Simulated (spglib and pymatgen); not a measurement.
CeB₄: a form to analyse

```
CeB4
1.0
    7.17678     0.00000     0.00000
    0.00000     7.17678     0.00000
    0.00000     0.00000     4.07404
Ce B
4 16
Direct
  0.18694   0.68694   0.00000
  0.81306   0.31306   0.00000
  0.31306   0.18694   0.00000
  0.68694   0.81306   0.00000
  0.96154   0.82430   0.50000
  0.03846   0.17570   0.50000
  0.17570   0.96154   0.50000
  0.82430   0.03846   0.50000
  0.46154   0.67570   0.50000
  0.53846   0.32430   0.50000
  0.67570   0.53846   0.50000
  0.32430   0.46154   0.50000
  0.50000   0.50000   0.20167
  0.50000   0.50000   0.79833
  0.00000   0.00000   0.79833
  0.00000   0.00000   0.20167
  0.58832   0.08832   0.50000
  0.41168   0.91168   0.50000
  0.91168   0.58832   0.50000
  0.08832   0.41168   0.50000
```

Question: Give the reciprocal lattice vectors (with 2π) and the volume of the Brillouin zone.

Answer: rows in 1/Å:
```
0.8755  0.0000  0.0000
0.0000  0.8755  0.0000
0.0000  0.0000  1.5422
```

Zone volume 1.182 Å⁻³.

Question: How many irreducible k-points remain of a Γ-centred 5×5×8 mesh, with time reversal?

Answer: 30 of 200.

Coordinates from mp-1974 of the Materials Project (computed, not measured). (spglib and pymatgen; tolerance 0.01 Å.)
